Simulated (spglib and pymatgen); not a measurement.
The cell below is in an arbitrary setting: basis, origin, orientation and order of atoms are not standard.

```
CELL_PARAMETERS angstrom
     -2.99026    -4.78864    -6.54723
      0.00000     0.00000     6.54723
     -2.99026     4.78864    -6.54723
ATOMIC_POSITIONS crystal
  Hg 0.40412 0.85700 0.70574
  Hg 0.02786 0.35700 0.08200
  Na 0.71599 0.10700 0.39387
  Na 0.71599 0.60700 0.39387
  O  0.97054 0.04154 0.13932
  O  0.95588 0.43162 0.72860
  O  0.46144 0.54154 0.64842
  O  0.05072 0.93162 0.63376
  O  0.97054 0.67246 0.13932
  O  0.47610 0.78238 0.05914
  O  0.46144 0.17246 0.64842
  O  0.38126 0.28238 0.15398
  P  0.35522 0.35700 0.75464
  P  0.07676 0.85700 0.03310
```

Task: What is the symmetry of this crystal? Give space group, standard cell and sites.

Result: Orthorhombic, point group mmm, Pearson symbol oS28; the primitive cell holds 14 atoms. Sites, in one of the equivalent choices of origin:

Space group Cmcm (No. 63); a = 5.9805 Å, b = 9.5773 Å, c = 6.5472 Å, α = β = γ = 90.00°

| atom | site | symmetry | x | y | z |
|---|---|---|---|---|---|
| Na | 4b | 2/m.. | 0.0000 | 0.5000 | 0.0000 |
| Hg | 4c | m2m | 0.0000 | 0.1881 | 0.2500 |
| P | 4c | m2m | 0.0000 | 0.1392 | 0.7500 |
| O | 8g | ..m | 0.2873 | 0.4526 | 0.2500 |
| O | 8f | m.. | 0.0000 | 0.2454 | 0.5655 |

Structure: Materials Project mp-8153, relaxed with DFT. Worked out with spglib and pymatgen to 0.01 Å.
